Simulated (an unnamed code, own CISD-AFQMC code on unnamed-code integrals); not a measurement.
CHGeN, SMILES `[C-]#[N+][GeH]` (lower singlet) (charge 0, multiplicity 1). This singlet lies 1.58 eV below the relaxed triplet at the level frozen-core CCSD(T)/cc-pVTZ // PBE0-D3(BJ)/def2-TZVP (unnamed code).

Cartesian coordinates (Å):
```xyz
4

C      1.8548    -0.1413     0.3950
N      0.7433     0.0382     0.0561
Ge    -0.8896     0.5624    -0.7034
H     -1.7084    -0.4593     0.2054
```
Charge 0, spin multiplicity 1.

Frozen-core correlation energies in cc-pVDZ at a geometry from PBE0-D3(BJ)/def2-TZVP, on an HF energy of -2168.19829 Ha (<S^2> = 0.00, restricted and unstable towards unrestricted orbitals). Wave-function levels are from the unnamed code, the walk from an own CISD-AFQMC code on the unnamed code integrals (time step 0.005/Ha, trial state from CCSD amplitudes, largest double 0.07).

```json
[
 {"level": "MP2", "correlation energy (mHa)": "-353.3"},
 {"level": "CCSD", "correlation energy (mHa)": "-379.9"},
 {"level": "CCSD(T)", "correlation energy (mHa)": "-395.9"},
 {"level": "CCSDT(Q)", "correlation energy (mHa)": "-397.9"}
]
```

### Question
What correlation energy does phaseless AFQMC give, and where does it lie among these levels?

### Answer
-397.2 ± 0.4 mHa (one standard error). AFQMC minus each level: MP2 -43.9 mHa, CCSD -17.3 mHa, CCSD(T) -1.3 mHa, CCSDT(Q) +0.7 mHa.
